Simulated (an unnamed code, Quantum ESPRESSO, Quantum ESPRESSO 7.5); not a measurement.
# 1T-SnTe2, 1 layer: response to a perpendicular field

How does 1T-SnTe2, 1 layer respond to a gate-like field without added charge?

Method: plane-wave DFT, PBE, GBRV ultrasoft pseudopotentials (geometry and cross-check by the unnamed code with PAW datasets; geometry under PBE), in Quantum ESPRESSO 7.5.

## Step 1: The starting structure

The cell holds 3 atoms: 2 Te and 1 Sn. Cell: a = 3.785 Å, b = 3.785 Å, c = 20.002 Å, α = 90.0°, β = 90.0°, γ = 120.0°. It derives from SnTe2. Vacuum lies along c.

## Step 2: Relaxation with the unnamed code

A relaxation in the unnamed code fixes the structure of this slab for the runs on it.

The input, input.yaml:

```yaml
crystal:
  lattice:
    - [3.784553, 0.0, 0.0]
    - [-1.8922765, 3.27751904, 0.0]
    - [0.0, 0.0, 20.0023461027]
  atoms:
    - { symbol: Te, position: [0.6666666667, 0.3333333333, 0.4249501512] }
    - { symbol: Sn, position: [0.0, 0.0, 0.5] }
    - { symbol: Te, position: [0.3333333333, 0.6666666667, 0.5750498488] }
kpoints:
  mp_grid: { grid: [12, 12, 1] }
hamiltonian:
  xc: pbe
scf:
  occupations: { method: fermi_dirac, width: 0.05 }
  convergence: { dr2_threshold: 1.0e-08 }
efield:
  axis: 3
  dipole_correction: true
  ramp_position: 0.97
  ramp_width: 0.04
relax:
  f_tol: 0.01
  cell: { fix: [c, alpha, beta] }
output:
  write_potential: true
  write_density: true
  volumetric_format: npy
```

Command:

```sh
dft run input.yaml --threads 4 --pin off --max-ram 8192MiB --backend cpu --events-out ev --progress --plain --runs-dir out
```

Numbers of over 12 decimals in the logs are rounded to 6 here.

The log of the run:

```text
Warning: relax.cell: scf.convergence.dr2_threshold = 1e-8 eV is looser than the 3e-10 eV advised for a relaxation that steers and ends on the stress (1e-10 eV for each atom of the cell: 3). What an SCF threshold leaves in a stress goes as its square root, and in the free energy as the threshold itself, and one threshold admits the most on a small cell: [figures from the program's tests cut] Set scf.convergence.dr2_threshold to 3e-10 eV or tighter. The threshold is an SCF's pass mark: one that does not reach it within its budget of iterations ends unconverged, or closes short of it on a stop that the run arms, and scf.convergence.dr2_threshold's page says what that costs each kind of run
Engine: dft, aarch64-unknown-linux-gnu
Pseudopotentials: kind: paw
Pseudopotential: Te, paw, valence charge 16, recommended cutoff 420 eV (normal), Te.paw
Pseudopotential: Sn, paw, valence charge 14, recommended cutoff 420 eV (normal), Sn.paw
Functional definition: PBE
  parameter kappa = 0.804
  parameter beta = 0.066725
  exchange = pbe_x(kappa = kappa, mu = beta*pi^2/3)
  correlation = pbe_c(beta = beta)
Crystal: 3 atoms, lattice volume = 248.108 Å³
Basis set: ecut = 420 eV, 4867 PW (Γ), exchange–correlation on 54×54×270 points (8 copies of the dense FFT grid, shifted against one another)
Bands: 28, of which v1, the nominal top of the filled ones, is band 23 counted from 1 (22 counted from 0)
Symmetry: 6 space group operations
k-points: 19 of 144 (time reversal used)
Non-local potential: Te, projectors of the file, l = 0: 2, l = 1: 2, l = 2: 2, l = 3: 2
Non-local potential: Sn, projectors of the file, l = 0: 2, l = 1: 2, l = 2: 2, l = 3: 2
PAW form: soft (Blöchl's): semilocal exchange-correlation on the pseudo side does not see the compensation charge
PAW one-centre angular grid: Te, 590 points (default); XC on 64 Gauss nodes
PAW one-centre angular grid: Sn, 590 points (default); XC on 64 Gauss nodes
Initial density: superposition of atomic densities (neutral atoms: chi_scale 0, normalization atom), corrected by the library's trained network
Initial wavefunctions: pseudopotential atomic-orbital guess
Functional: x = pbe(κ = 0.804, μ = 0.219515), c = pbe(β = 0.066725)
SCF iter   1: F=—  HF=-19982.084879 eV  |F-HF|=—  |Δ(HF+E_count)|=         —  Δρ=1.36e-3  dr2=2.34e-2  ethr=1.77e-3  p=-0.000 e·Å  D=-1.12e-5 V/Å  ΔV_dip=0.00 eV  dr2_dipole=6.09e-10  V_vac-E_F(+/−)=4.78/4.78 eV  ⟨swp⟩=11.3  Hψ=3220  notcnv=0
efield: sawtooth ramp at fractional position 0.9700 (set: `efield.ramp_position`, or a place that a band, a saddle search or an elastic batch's reference lends), width 0.0400; the density the first Hamiltonian is built on has a dipole p = -0.000 e·Å; the dipole correction subtracts the counter field D = -1.12e-5 V/Å, which shifts the + side's vacuum level by +0.00 eV against the − side's; the planar-averaged density in the ramp window peaks in size at 9.8e-6 e/Å³
preconditioner: auto → LDOS  [metal: Δε(μ)=0.058 eV  Ē_g=9.663 eV  σ=0.050 eV  W_gap=0.27  n_scr=42 (ndim 8)  ℏωp=9.4 eV  f_vac=0.659  D(μ)=1.32/eV (n_scr^D=6)  β→1.0]
SCF iter   2: F=—  HF=-19982.090011 eV  |F-HF|=—  |Δ(HF+E_count)|=   5.13e-3  Δρ=1.79e-3  dr2=2.92e-2  ethr=5.09e-5  p=0.000 e·Å  D=1.07e-5 V/Å  ΔV_dip=-0.00 eV  dr2_dipole=4.56e-9  V_vac-E_F(+/−)=5.14/5.14 eV  ⟨swp⟩=3.0  Hψ=1341  notcnv=0  defer=10
SCF iter   3: F=—  HF=-19982.083293 eV  |F-HF|=—  |Δ(HF+E_count)|=   6.72e-3  Δρ=4.32e-4  dr2=3.55e-4  ethr=5.09e-5  p=-0.000 e·Å  D=-1.02e-5 V/Å  ΔV_dip=0.00 eV  dr2_dipole=6.17e-10  V_vac-E_F(+/−)=5.00/5.00 eV  ⟨swp⟩=2.7  Hψ=1085  notcnv=0  defer=10
SCF iter   4: F=—  HF=-19982.083143 eV  |F-HF|=—  |Δ(HF+E_count)|=   1.51e-4  Δρ=8.52e-5  dr2=2.36e-5  ethr=7.73e-7  p=-0.000 e·Å  D=-6.28e-6 V/Å  ΔV_dip=0.00 eV  dr2_dipole=2.97e-12  V_vac-E_F(+/−)=4.99/4.99 eV  ⟨swp⟩=2.3  Hψ=976  notcnv=0  defer=10
SCF iter   5: F=—  HF=-19982.083155 eV  |F-HF|=—  |Δ(HF+E_count)|=   1.19e-5  Δρ=1.57e-5  dr2=4.43e-7  ethr=5.13e-8  p=-0.000 e·Å  D=-6.14e-6 V/Å  ΔV_dip=0.00 eV  dr2_dipole=1.09e-11  V_vac-E_F(+/−)=4.99/4.99 eV  ⟨swp⟩=2.4  Hψ=1048  notcnv=0  defer=10
SCF iter   6: F=—  HF=-19982.083172 eV  |F-HF|=—  |Δ(HF+E_count)|=   1.76e-5  Δρ=4.69e-6  dr2=6.87e-8  ethr=9.64e-10  p=-0.000 e·Å  D=-5.63e-6 V/Å  ΔV_dip=0.00 eV  dr2_dipole=2.57e-12  V_vac-E_F(+/−)=4.99/4.99 eV  ⟨swp⟩=2.5  Hψ=983  notcnv=0  defer=10
SCF iter   7: F=-19982.083172 eV  HF=-19982.083172 eV  |F-HF|=3.02e-9  |Δ(HF+E_count)|=   1.09e-8  Δρ=8.40e-7  dr2=2.46e-9  ethr=2.17e-11  p=-0.000 e·Å  D=-6.08e-6 V/Å  ΔV_dip=0.00 eV  dr2_dipole=7.11e-13  V_vac-E_F(+/−)=4.99/4.99 eV  ⟨swp⟩=7.9  Hψ=3691  notcnv=0
SCF 1 converged in 7 iterations: F = -19982.083172 eV  dr2 = 2.46e-9
  greatest PAW one-centre occupation: 0.998 electrons in one spin orbital (limit 2), on the Te atom at site 0 (counted from 0), in its partial waves of l = 2
relax step   1: F+E_penalty+E_count = -19982.08317236 eV  Δ(F+E_penalty+E_count) = +0.000e0 eV  max|allowed force component| = 5.103e0 eV/Å  Δτ_max = 0.0000 Å  P = +9.629 GPa  Ω = 248.108 Å³  fix = [c, alpha, beta]  reactions: c +9.894 GPa  (7 SCF iters, accepted)
Crystal: 3 atoms, lattice volume = 255.213 Å³
Basis set: ecut = 420 eV, 4975 PW (Γ), exchange–correlation on 54×54×270 points (8 copies of the dense FFT grid, shifted against one another)
Initial density: handed on by an earlier stage of this run
Initial wavefunctions: those handed on with the density
iter 1 solved again at ethr=1.04e-4 eV; its pass at ethr=3.10e-3 eV (dr2=4.77e-2 eV) is discarded
SCF iter   1: F=—  HF=-19983.735152 eV  |F-HF|=—  |Δ(HF+E_count)|=         —  Δρ=4.66e-3  dr2=4.83e-2  ethr=1.04e-4  p=0.000 e·Å  D=7.25e-6 V/Å  ΔV_dip=-0.00 eV  dr2_dipole=1.07e-9  V_vac-E_F(+/−)=4.80/4.80 eV  ⟨swp⟩=2.0  Hψ=3424  notcnv=0
efield: sawtooth ramp at fractional position 0.9700 (set: `efield.ramp_position`, or a place that a band, a saddle search or an elastic batch's reference lends), width 0.0400; the density the first Hamiltonian is built on has a dipole p = 0.000 e·Å; the dipole correction subtracts the counter field D = 7.25e-6 V/Å, which shifts the + side's vacuum level by -0.00 eV against the − side's; the planar-averaged density in the ramp window peaks in size at 3.3e-6 e/Å³
preconditioner: auto → LDOS  [metal: Δε(μ)=0.164 eV  Ē_g=9.003 eV  σ=0.050 eV  W_gap=0.48  n_scr=42 (ndim 8)  ℏωp=9.3 eV  f_vac=0.639  D(μ)=1.01/eV (n_scr^D=4)  β→1.0]
[...]
SCF 3 converged in 7 iterations: F = -19984.251349 eV  dr2 = 1.62e-9
relax step   3: F+E_penalty+E_count = -19984.25134866 eV  Δ(F+E_penalty+E_count) = -5.242e-1 eV  max|allowed force component| = 7.366e-1 eV/Å  Δτ_max = 0.0297 Å  P = +1.453 GPa  Ω = 280.284 Å³  energy of the carried Pulay correction = -3.549e-3 eV  fix = [c, alpha, beta]  reactions: c +1.463 GPa  (7 SCF iters, accepted)
[...]
relax step   4: F+E_penalty+E_count = -19984.34381136 eV  Δ(F+E_penalty+E_count) = -9.246e-2 eV  max|allowed force component| = 1.729e-1 eV/Å  Δτ_max = 0.0430 Å  P = +0.372 GPa  Ω = 290.189 Å³  energy of the carried Pulay correction = -4.556e-3 eV  fix = [c, alpha, beta]  reactions: c +0.345 GPa  (7 SCF iters, accepted)
[...]
relax step   5: F+E_penalty+E_count = -19984.35112465 eV  Δ(F+E_penalty+E_count) = -7.313e-3 eV  max|allowed force component| = 2.357e-4 eV/Å  Δτ_max = 0.0113 Å  P = -0.010 GPa  Ω = 295.448 Å³  energy of the carried Pulay correction = -5.077e-3 eV  fix = [c, alpha, beta]  reactions: c +0.006 GPa  (6 SCF iters, accepted)
Basis set: ecut = 420 eV, 5671 PW (Γ), exchange–correlation on 60×60×270 points (8 copies of the dense FFT grid, shifted against one another)
Initial wavefunctions: pseudopotential atomic-orbital guess (no wavefunctions were taken with the density)
iter 1 solved again at ethr=1.97e-6 eV; its pass at ethr=3.10e-3 eV (dr2=9.08e-4 eV) is discarded
SCF iter   1: F=—  HF=-19984.350314 eV  |F-HF|=—  |Δ(HF+E_count)|=         —  Δρ=2.23e-4  dr2=5.49e-6  ethr=1.97e-6  p=-0.000 e·Å  D=-4.16e-6 V/Å  ΔV_dip=0.00 eV  dr2_dipole=1.64e-13  V_vac-E_F(+/−)=5.14/5.14 eV  ⟨swp⟩=3.1  Hψ=4021  notcnv=0
efield: sawtooth ramp at fractional position 0.9700 (set: `efield.ramp_position`, or a place that a band, a saddle search or an elastic batch's reference lends), width 0.0400; the density the first Hamiltonian is built on has a dipole p = -0.000 e·Å; the dipole correction subtracts the counter field D = -4.16e-6 V/Å, which shifts the + side's vacuum level by +0.00 eV against the − side's; the planar-averaged density in the ramp window peaks in size at 4.4e-6 e/Å³
eigensolver tolerance schedule: the retry pair's looser diagonalisation over-reported the residual by 164.36 of it (diagonalisation noise at 0.12 of the residual, at the tolerance the schedule requests for it); recorded, not acted on — ethr = c·dr2/N_el stays at c = 1.0e-1
preconditioner: auto → LDOS  [metal: Δε(μ)=0.028 eV  Ē_g=8.179 eV  σ=0.050 eV  W_gap=0.14  n_scr=54 (ndim 8)  ℏωp=8.6 eV  f_vac=0.636  D(μ)=1.50/eV (n_scr^D=6)  β→1.0]
SCF iter   2: F=—  HF=-19984.354972 eV  |F-HF|=—  |Δ(HF+E_count)|=   4.66e-3  Δρ=2.86e-5  dr2=2.43e-6  ethr=1.19e-8  p=-0.000 e·Å  D=-4.28e-6 V/Å  ΔV_dip=0.00 eV  dr2_dipole=1.71e-12  V_vac-E_F(+/−)=5.14/5.14 eV  ⟨swp⟩=3.0  Hψ=1271  notcnv=0
SCF iter   3: F=—  HF=-19984.354960 eV  |F-HF|=—  |Δ(HF+E_count)|=   1.26e-5  Δρ=9.22e-6  dr2=2.13e-7  ethr=5.29e-9  p=-0.000 e·Å  D=-4.16e-6 V/Å  ΔV_dip=0.00 eV  dr2_dipole=1.96e-12  V_vac-E_F(+/−)=5.14/5.14 eV  ⟨swp⟩=2.9  Hψ=1050  notcnv=0
SCF iter   4: F=-19984.354971 eV  HF=-19984.354971 eV  |F-HF|=6.50e-7  |Δ(HF+E_count)|=   1.08e-5  Δρ=1.79e-6  dr2=9.68e-9  ethr=2.17e-11  p=-0.000 e·Å  D=-4.23e-6 V/Å  ΔV_dip=0.00 eV  dr2_dipole=1.20e-14  V_vac-E_F(+/−)=5.14/5.14 eV  ⟨swp⟩=11.4  Hψ=4052  notcnv=0
SCF 6 converged in 4 iterations: F = -19984.354971 eV  dr2 = 9.68e-9
relax step   6: F+E_penalty+E_count = -19984.35497124 eV  Δ(F+E_penalty+E_count) = -3.847e-3 eV  max|allowed force component| = 7.872e-4 eV/Å  Δτ_max = 0.0000 Å  P = -0.008 GPa  Ω = 295.448 Å³  fix = [c, alpha, beta]  reactions: c -0.002 GPa  stress off target by 1.12e-2 GPa on what of the cell is left free  SCF on the basis re-selected at this cell (its energy is not comparable with the rows above)  (4 SCF iters)
basis re-selected at this cell: Δ(F+E_penalty+E_count) = -3.847e-3 eV, ΔP = +0.002 GPa vs the last step (what re-selecting the basis moved, of the pressure what is left beyond the Pulay correction that the steps carried, after the strain that the cell walked since its last selection, with what the two solves' SCF thresholds leave and, on support functions, any second-order correction that the steps lacked; it is no measure of the basis error at this ecutwfc). The dense FFT grid was sized anew with the basis: this SCF ran on 30×30×135 points, the steps before it on 27×27×135, so part of this shift can come from that change (see relax.cell in the input reference). [rest of the remark cut]
WARN: The input density's exchange-correlation potential varies sharply where the density is thin. Do not read a vacuum level from v_tot or v_xc, or from such a field of the output density. On a cell that repeats whose density bears no net charge and no dipole along the vacuum's axis use v_es (v_loc + v_h of the components); under efield.dipole_correction with no amplitude use v_es + v_field, which holds any external [...]
SCF converged after 4 iterations
Free energy (F): -19984.354971 eV
Harris-Foulkes:  -19984.354971 eV  (|F-HF|=6.50e-7)
Internal energy: -19984.342989 eV  (E = F + TS)
E sigma→0 (E₀):  -19984.348980 eV
Entropy (-TS):   -0.011982 eV (-3.994 meV/atom)
Fermi energy:    -0.670898 eV
Dipole field:    D = -0.000004 V/Å  (p = -0.000007 e·Å, saw-weighted, corrected)
Work function:   Φ+ = 5.1355 eV   Φ− = 5.1355 eV
Levels:          The Fermi level and band energies are counted from a zero that moves with the ramp; work functions are not
--- Per-component energies (eV) ---
  E_band       = -1045.367471
  E_kinetic    = 546.370630
  E_local      = -26367.769766  (includes V_loc(G=0)·N_el)
  E_nonlocal   = -651.950830
  E_hartree    = 13424.794822
  E_xc         = -628.968080
  E_vxc        = -301.609002  (∫ρ·V_xc dr)
  E_paw        = -13464.033106  (= ΣΔE_a)
  E_vpaw       = -1119.994111  (= ΣTr[D̂ρ^β])
  E_aug_tail   = -0.000392  (compensation charges beyond the density's cutoff)
  E_efield     = 0.000000  (sawtooth field / dipole correction)
  E_vefield    = 0.000040  (∫n·V_field dr)
  E_ewald      = 7157.213733
  E_smearing   = -0.011982  (= −TS)
  E_closure    = -0.000000  (closes the sum)
  Σ components = -19984.354971   (vs F -19984.354971, Δ=0.00e0)
--- Forces (eV/Å), atoms counted from 1 ---
  atom   1  Te     0.00000000     0.00000000     0.00078718
  atom   2  Sn    -0.00000000     0.00000000    -0.00002003
  atom   3  Te     0.00000000    -0.00000000    -0.00076716
  max |Σ_I F_I| component: 4.41e-9 eV/Å
--- Stress (GPa, compression-positive) ---
       -0.011168       0.000000       0.000000
        0.000000      -0.011168       0.000000
        0.000000      -0.000000      -0.001561
  P = ⅓ Tr σ = -0.0080 GPa (-0.080 kbar)
--- Band table (eV; the first three rows and the last of 19) ---
  k-point 0: bands = [... 19 lower, -1.1622, -1.1622, -0.6960, -0.6960, 0.1982, 1.9389, 2.5936, 2.5936, ... 1 higher]
  k-point 1: bands = [... 19 lower, -1.8403, -1.3920, -1.0979, -0.6425, 0.5979, 2.2438, 2.6359, 2.7375, ... 1 higher]
  k-point 2: bands = [... 19 lower, -2.1534, -1.8111, -1.7651, -0.6685, 0.6708, 2.3326, 3.0727, 3.3806, ... 1 higher]
  k-point 18: bands = [... 19 lower, -4.1962, -4.0063, -1.7616, -1.7616, -0.0301, 3.2900, 3.2900, 4.1503, ... 1 higher]
--- Relaxed structure (5 steps of the walk, 5 accepted, 1 SCFs on fresh bases) ---
  F+E_penalty+E_count = -19984.35497124 eV   max|allowed force component| = 7.872e-4 eV/Å   (the final SCF, on the basis selected at the relaxed cell)
  cell:  # Å, volume = 295.4481 Å³
    - [4.129855, 0.0, 0]
    - [-2.064928, 3.576560, 0]
    - [0, 0, 20.0023461027]
  atoms:
    - { symbol: Te, position: [0.666667, 0.333333, 0.410803] }
    - { symbol: Sn, position: [0, 0, 0.500000] }
    - { symbol: Te, position: [0.333333, 0.666667, 0.589197] }
```

Wall time 15 s (4 threads of Arm Neoverse V2, shared host); peak memory 0.63 GiB; 56 s of CPU time.

Step by step:

| step | energy less that of the first step (eV) | largest force component (eV/Å) | pressure (GPa) | volume (Å³) |
| --- | --- | --- | --- | --- |
| 1 | 0.0000 | 5.1031 | 9.63 | 248.11 |
| 2 | -1.6440 | 1.8370 | 4.38 | 255.21 |
| 3 | -2.1682 | 0.7366 | 1.45 | 280.28 |
| 4 | -2.2606 | 0.1729 | 0.37 | 290.19 |
| 5 | -2.2680 | 0.0002 | -0.01 | 295.45 |
| 6* | -2.2718 | 0.0008 | -0.01 | 295.45 |

Relaxation steps marked * repeat the geometry before them on a plane-wave basis chosen anew for their cell, so energy and pressure can jump there.

| cell as run | before | after | change |
| --- | --- | --- | --- |
| a (Å) | 3.785 | 4.130 | +9.1 % |
| b (Å) | 3.785 | 4.130 | +9.1 % |

The atoms that moved most (Å, along periodic axes as changes of fractional coordinates times the final cell, across vacuum about the mean position):

| atom | dx | dy | dz | length |
| --- | --- | --- | --- | --- |
| Te1 | 0.000 | 0.000 | -0.283 | 0.283 |
| Te3 | 0.000 | 0.000 | 0.283 | 0.283 |

The relaxed structure:

```xyz
3
Lattice="4.1299 0.0000 0.0000 -2.0649 3.5766 0.0000 0.0000 0.0000 20.0023" Properties=species:S:1:pos:R:3
Te    2.0649    1.1922    8.2170
Sn    0.0000    0.0000   10.0012
Te    0.0000    2.3844   11.7853
```

Numbers from this step:

* free energy: -19984.3550 eV
* energy at zero smearing: -19984.3490 eV
* smearing term TS: 0.01198 eV
* Fermi energy: -0.6709 eV
* symmetry operations: 6
* work function of the upper face: 5.136 eV
* work function of the lower face: 5.135 eV
* dipole along the normal: -7.11e-6 e·Å

(Part 1 of 6 ends here.)

[Logs are printed without paths, hosts, clocks, repeated set-up lines and the standing remarks that a program may print on its own settings, such as how far it seeks lower states.]

[Hosts, paths, dates, database ids (printed as entryN), source tags and the programs' standing remarks are cut or masked in the printed files.]

[Maps of the electrostatic potential energy from the unnamed code leave out the sawtooth potential of an applied field or a dipole correction, so their vacuum need not be flat; planar profiles and work functions include it.]
